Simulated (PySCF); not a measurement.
TaBr2, SMILES [Ta]([Br])[Br] (connectivity only; charge and spin as stated), neutral, multiplicity 4. Atoms are numbered in the order given.

```xyz
3

Ta     0.0000     0.0000     0.0000
Br     0.0000     0.0000    -2.4562
Br     0.0000     0.0000     2.4562
```
Charge 0, spin multiplicity 4.

Coordinates come from a PBE-D3(BJ)/def2-SVP optimisation. The multiplicity is an assumed one; other spin states were not compared. The def2 effective core potentials stand for the cores of Ta; spin–orbit coupling is left out.

Computed with PBE-D3(BJ)/def2-SVP run with PySCF.

Frequencies are harmonic and unscaled.

Modes within 1.5 cm⁻¹ of each other (mostly degenerate sets) share a row, with their intensities summed.

Question: Estimate the vibrational spectrum. (An estimate is asked for; the answer gives what the named calculation found.)

Answer: 
```json
[
 {"mode": "1–2", "ν (cm⁻¹)": "11", "IR (km/mol)": "1.0", "moving atoms (share of kinetic energy)": "Br 53 %, Ta 47 %"},
 {"mode": "3", "ν (cm⁻¹)": "224", "IR (km/mol)": "0.0", "moving atoms (share of kinetic energy)": "Br 100 %"},
 {"mode": "4", "ν (cm⁻¹)": "274", "IR (km/mol)": "68.5", "moving atoms (share of kinetic energy)": "Br 53 %, Ta 47 %"}
]
```
